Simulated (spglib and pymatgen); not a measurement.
Simulated powder pattern, Cu Kα1, λ = 1.54056 Å (kinematic, ideal powder, no thermal factors, no anomalous dispersion; the 14 strongest lines at most, above 1 %, up to 2θ = 90°):

```
2θ (°)  I/Imax (%)
------  ----------
15.76           25
20.02           27
20.81          100
25.58           42
25.81           23
30.55           60
30.74           55
33.17           27
35.52           39
36.02           19
36.93           13
42.35           19
42.38           14
54.07           15
```

**Question.** Pick the candidate that matches the pattern.
A. Sr2LiH2N, Pnma (No. 62), a = 7.2951 Å, b = 3.8442 Å, c = 14.2661 Å, α = β = γ = 90.00°
B. LiH2NO3, P2₁/c (No. 14), a = 3.4756 Å, b = 14.4560 Å, c = 6.4851 Å, α = γ = 90.00°, β = 106.94°
C. RbLi2H6N3, Cmcm (No. 63), a = 8.8637 Å, b = 11.2335 Å, c = 5.3967 Å, α = β = γ = 90.00°
D. CsLiH4N2, P6₂22 (No. 180), a = b = 6.5028 Å, c = 8.5108 Å, α = β = 90.00°, γ = 120.00°

**Answer.** C, RbLi2H6N3, Cmcm (No. 63), a = 8.8637 Å, b = 11.2335 Å, c = 5.3967 Å, α = β = γ = 90.00°

Other candidates: Sr2LiH2N, DFT-relaxed, Materials Project mp-1192182; LiH2NO3, DFT-relaxed, Materials Project mp-722902; CsLiH4N2, DFT-relaxed, Materials Project mp-642740.

Structure: Materials Project mp-1179724, relaxed with DFT. By spglib and pymatgen, symprec 0.01 Å.
